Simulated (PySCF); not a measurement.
Gas-phase reaction: CHF + 4 CH₃ ⇌ CH₃F + C₄H₁₀ (isobutane)

Method: PySCF energies plus ideal-gas RRHO corrections (1 bar). † marks an energy on the PBE0/def2-TZVP geometry and frequencies; other levels use their own. 6-31G* has spherical d functions here. Open shells (unrestricted): CH₃ (multiplicity 2); the rest are closed-shell singlets. B3LYP is the form with VWN-RPA correlation. CHF: computed as isolated molecules; such fragments, hydroxides, amides, oligomers or adducts are transient or little studied in the gas. The harmonic model lacks anharmonicity and excited electronic states, which grow with temperature; levels with a mode under 35 cm⁻¹ are left out. Internal rotation in C₄H₁₀ (isobutane) is treated as a harmonic vibration of one conformer, which makes the entropy rough.

ΔH° and ΔS° at 298 K: B3LYP/6-31G* -1076 kJ, -490 J/K; B3LYP/def2-TZVP† -1035 kJ, -486 J/K; BLYP/def2-TZVP† -1006 kJ, -486 J/K.

Problem. With the heat capacities included, give log10 K (1 bar) at 500, 600, 800, 1000, 1600 K from B3LYP/6-31G*, B3LYP/def2-TZVP†, BLYP/def2-TZVP†.

Solution. 
| T (K) | B3LYP/6-31G* | B3LYP/def2-TZVP† | BLYP/def2-TZVP† |
|---|---|---|---|
| 500 | 86.5 | 82.4 | 79.4 |
| 600 | 67.6 | 64.2 | 61.7 |
| 800 | 43.9 | 41.5 | 39.6 |
| 1000 | 29.7 | 27.9 | 26.4 |
| 1600 | 8.7 | 7.6 | 6.7 |
